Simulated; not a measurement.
Potential energy surface of Be3 (cation, charge +1), lowest doublet found (which spin is the ground state isn't settled by this scan): linear chain of 3 equally spaced Be atoms, symmetric stretch. Scanned: Be-Be spacing. Each profile is relative to its own lowest point.

```json
[
 {"r / Å": "2.05", "A": "3.7", "B": "1.7", "C": "6.3"},
 {"r / Å": "2.20", "A": "0.0", "B": "0.0", "C": "0.4"},
 {"r / Å": "2.35", "A": "1.5", "B": "3.2", "C": "0.0"},
 {"r / Å": "2.53", "A": "7.0", "B": "10.3", "C": "3.8"},
 {"r / Å": "2.75", "A": "16.2", "B": "20.4", "C": "11.4"},
 {"r / Å": "3.01", "A": "27.5", "B": "31.4", "C": "21.7"},
 {"r / Å": "3.30", "A": "38.9", "B": "41.0", "C": "32.7"},
 {"r / Å": "3.74", "A": "52.3", "B": "50.0", "C": "46.6"},
 {"r / Å": "4.18", "A": "61.5", "B": "54.3", "C": "56.7"},
 {"r / Å": "4.84", "A": "69.8", "B": "56.0", "C": "65.9"},
 {"r / Å": "5.50", "A": "73.9", "B": "55.6", "C": "70.0"},
 {"r / Å": "6.38", "A": "76.2", "B": "54.3", "C": "72.0"},
 {"r / Å": "7.48", "A": "77.3", "B": "52.5", "C": "72.8"}
]
```

Energies in kcal/mol.

**Question.** Assign the columns to these levels of theory: the program with full CI/cc-pVTZ, frozen core; UHF/cc-pVTZ run with an electronic-structure code; unrestricted BLYP/cc-pVTZ.

**Answer.** A is FCI/cc-pVTZ; B is UKS-BLYP/cc-pVTZ; C is UHF/cc-pVTZ.

The scan ran from 1.54 to 7.48; beyond the range shown the relaxed coordinates jump or full CI changes its symmetry label. The unrestricted determinant behind UHF/cc-pVTZ is spin-contaminated on part of the scan (<S²> up to 1.3, against 0.75 for the pure state).
